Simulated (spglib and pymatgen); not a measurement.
```cif
data_AlDy
_chemical_formula_sum 'Dy1 Al1'
_space_group_name_H-M_alt 'Pm-3m'
_space_group_IT_number 221
_space_group_name_Hall '-P 4 2 3'
_cell_length_a 3.58356
_cell_length_b 3.58356
_cell_length_c 3.58356
_cell_angle_alpha 90.000
_cell_angle_beta 90.000
_cell_angle_gamma 90.000
loop_
_atom_site_label
_atom_site_type_symbol
_atom_site_symmetry_multiplicity
_atom_site_Wyckoff_symbol
_atom_site_fract_x
_atom_site_fract_y
_atom_site_fract_z
_atom_site_occupancy
Dy1 Dy 1 b 0.50000 0.50000 0.50000 1
Al1 Al 1 a 0.00000 0.00000 0.00000 1
```

Problem. Describe the stacking of atomic layers parallel to (111) and the surface mesh of an ideal cut.

Solution. Surface mesh 5.068 Å × 5.068 Å, angle 120.0°, area 22.24 Å². The stacking repeats (up to a lateral shift) every 2.069 Å. Layers (atoms within 0.1 Å grouped), per mesh:

```json
[
 {"layer": "1", "height (Å)": "0.00", "atoms": "Al", "gap to next (Å)": "1.03"},
 {"layer": "2", "height (Å)": "1.03", "atoms": "Dy", "gap to next (Å)": "1.03"}
]
```

Coordinates from mp-11843 of the Materials Project (computed, not measured). Worked out with spglib and pymatgen to 0.01 Å.
